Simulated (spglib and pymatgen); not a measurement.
Space group C2/c (No. 15); a = 16.409 Å, b = 7.129 Å, c = 9.820 Å, α = γ = 90.00°, β = 125.50°

```tsv
atom	site	symmetry	x	y	z
Li	4e	2	0.0000	0.6926	0.2500
Sb	4e	2	0.0000	0.1736	0.2500
P	8f	1	0.1442	0.1494	0.6901
P	8f	1	0.1389	0.4429	0.1196
O	8f	1	0.1210	0.2820	0.1974
O	8f	1	0.3467	0.1290	0.2739
O	8f	1	0.1245	0.1063	0.5234
O	8f	1	0.2495	0.4248	0.1584
O	8f	1	0.0680	0.0874	0.7221
O	8f	1	0.4312	0.0195	0.0641
```

Primitive lattice vectors (Å):
```
 8.2044  -3.5644   0.0000
 8.2044   3.5644   0.0000
-5.7027   0.0000   7.9946
```

Problem. Compute the reciprocal basis b1, b2, b3 (a_i·b_j = 2π δ_ij).

Solution. rows in 1/Å:
```
 0.3829  -0.8814   0.2731
 0.3829   0.8814   0.2731
 0.0000   0.0000   0.7859
```

Zone volume 0.5305 Å⁻³.

Problem. Reduce the Γ-centred 4×4×4 Monkhorst–Pack mesh by symmetry and time reversal: how many points are left?

Solution. 24 of 64.

Coordinates from mp-504353 of the Materials Project (computed, not measured). Worked out with spglib and pymatgen to 0.01 Å.
